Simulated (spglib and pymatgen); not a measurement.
Space group I-4 (No. 82); a = 5.6791 Å, b = 5.6791 Å, c = 11.3092 Å, α = 90.00°, β = 90.00°, γ = 90.00°

| atom | site | symmetry | x | y | z |
|---|---|---|---|---|---|
| Ga | 2c | -4.. | 0.0000 | 0.5000 | 0.2500 |
| Cu | 2d | -4.. | 0.5000 | 0.0000 | 0.2500 |
| Sn | 2b | -4.. | 0.0000 | 0.0000 | 0.5000 |
| Se | 8g | 1 | 0.2713 | 0.2670 | 0.3736 |

Q: List all atoms of the conventional cell.

A: 14 atoms, in fractional coordinates:

| atom | x | y | z |
|---|---|---|---|
| Ga | 0.0000 | 0.5000 | 0.2500 |
| Ga | 0.5000 | 0.0000 | 0.7500 |
| Cu | 0.0000 | 0.5000 | 0.7500 |
| Cu | 0.5000 | 0.0000 | 0.2500 |
| Sn | 0.0000 | 0.0000 | 0.5000 |
| Sn | 0.5000 | 0.5000 | 0.0000 |
| Se | 0.2287 | 0.2330 | 0.8736 |
| Se | 0.2330 | 0.7713 | 0.1264 |
| Se | 0.2670 | 0.7287 | 0.6264 |
| Se | 0.2713 | 0.2670 | 0.3736 |
| Se | 0.7287 | 0.7330 | 0.3736 |
| Se | 0.7330 | 0.2713 | 0.6264 |
| Se | 0.7670 | 0.2287 | 0.1264 |
| Se | 0.7713 | 0.7670 | 0.8736 |

The structure is the DFT-relaxed one (GGA, GGA+U or r2SCAN) of Materials Project entry mp-1224922. Analysis: spglib and pymatgen, 0.01 Å.
